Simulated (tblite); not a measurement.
C4H2F3O2 (SMILES O=[C]C=C(O)C(F)(F)F), doublet, at a GFN2-xTB geometry; GFN1-xTB (tblite).

Here is a job for tblite.
```
$ tblite run mol.xyz --method gfn1 --charge 0 --spin 1 --spin-polarized --json tblite.json --no-restart

# file mol.xyz
11

O      2.64349058    -1.41934264     0.53021331
C      2.03818108    -0.46911334     0.25400270
C      1.43554068     0.66759794    -0.06973338
C      0.05832259     0.89416487    -0.21586261
O     -0.49018688     2.09738615    -0.55354552
C     -0.95007244    -0.18326559    -0.01770384
F     -1.84719490     0.10115254     0.94472978
F     -1.67489048    -0.44138829    -1.12369530
F     -0.36905394    -1.34256093     0.33346838
H      2.10459065     1.50238576    -0.23341734
H      0.19740202     2.76213310    -0.67466811
```

Output, abridged:

```
xTB calculator
 | screened Coulomb repulsion
 | Coulomb electrostatics
 |  * isotropic Klopman-Ohno-Mataga-Nishimoto electrostatics
 |  * onsite third-order electrostatics
 | DFT-D3(BJ) dispersion correction
 | Interactions (1)
 | [1] spin polarization

halogen bonding energy    0.0000000000000E+00 Eh
repulsion energy          2.2372135894868E-01 Eh
dispersion energy        -3.8557529037385E-03 Eh
interaction energy        0.0000000000000E+00 Eh
number of electrons       5.1000000000000E+01 e
integral cutoff           1.9731147476801E+01 bohr

------------------------------------------------------------
  cycle        total energy    energy error   density error
------------------------------------------------------------
      1     -33.73422758256  -3.3954093E+01   5.2197516E-01
      2     -34.26623397762  -5.3200640E-01   2.6868440E-01
      3     -34.27232854713  -6.0945695E-03   1.3253627E-01
      4     -34.27363790317  -1.3093560E-03   2.7408783E-02
      5     -34.27584596886  -2.2080657E-03   6.8293051E-03
      6     -34.27594609192  -1.0012306E-04   3.7389752E-03
      7     -34.27595629500  -1.0203074E-05   1.8156383E-03
      8     -34.27596240100  -6.1060047E-06   8.3181721E-04
      9     -34.27596291280  -5.1180159E-07   2.0442759E-04
     10     -34.27596300743  -9.4626770E-08   9.5019540E-05
     11     -34.27596299759   9.8389066E-09   7.2257226E-05
     12     -34.27596300635  -8.7584127E-09   5.9111757E-05
     13     -34.27596302258  -1.6231816E-08   1.7090535E-05
------------------------------------------------------------

electronic energy        -3.4495828628624E+01 Eh
total energy             -3.4275963022580E+01 Eh

Post processing:
 | Mayer-Wiberg bond orders

[Info] JSON dump of results written to 'tblite.json'
```
